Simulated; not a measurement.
diethyl selenide (C₄H₁₀Se), singlet, geometry from GFN2-xTB; the program with CAM-B3LYP/STO-3G.

The input:
Input for the program:
```yaml
crystal:
  periodic: [false, false, false]
  atoms:
    - {symbol: C, position_ang: [2.62892039, 0.23995088, -0.51478422]}
    - {symbol: C, position_ang: [1.16401912, 0.57806850, -0.70732806]}
    - {symbol: Se, position_ang: [0.02879009, -0.45852966, 0.54022977]}
    - {symbol: C, position_ang: [-1.64661099, 0.55551763, 0.29044847]}
    - {symbol: C, position_ang: [-2.27190143, 0.36080923, -1.07626607]}
    - {symbol: H, position_ang: [2.94412614, 0.47055598, 0.50108124]}
    - {symbol: H, position_ang: [2.80360625, -0.81927688, -0.69543420]}
    - {symbol: H, position_ang: [3.23817379, 0.81636807, -1.20901691]}
    - {symbol: H, position_ang: [0.96930729, 1.63217152, -0.50031535]}
    - {symbol: H, position_ang: [0.83921483, 0.34076194, -1.72181483]}
    - {symbol: H, position_ang: [-1.40987483, 1.60456133, 0.47919061]}
    - {symbol: H, position_ang: [-2.30937647, 0.19595360, 1.07908233]}
    - {symbol: H, position_ang: [-2.46853572, -0.69337127, -1.25921341]}
    - {symbol: H, position_ang: [-1.61788681, 0.73245917, -1.86215767]}
    - {symbol: H, position_ang: [-3.21417997, 0.90374736, -1.13163449]}
basis:
  gaussian:
    orbitals: STO-3G
hamiltonian:
  xc: cam_b3lyp
```

### Question
Write the output that the program gives for this input, abridged.

### Answer

```
Functional definition: CAM-B3LYP
604 factors; integrals over basis functions are off by at most 4.5e-5 eV
225 factors; integrals over basis functions are off by at most 2.1e-6 eV
mean field evaluation 1: about -68882.3066 eV, gradient 1.4e1 eV
mean field evaluation 2: about -68882.7813 eV, gradient 1.1e1 eV
mean field evaluation 4: about -68883.1287 eV, gradient 2.3e-1 eV
mean field evaluation 8: about -68883.0577 eV, gradient 9.4e-4 eV
mean field -68883.05774724 eV, -2531.4056815977 hartree, gradient 2.5e-5 eV, S^2 0.000000; 0 other end points of the search recorded, 0 dependent functions left out
reference -68883.05785988 eV, -2531.4056857371 hartree; 34, 34 occupied and 14, 14 virtual orbitals, 604 factors
Total energy: -68883.05785988 eV, -2531.4056857371 hartree
```
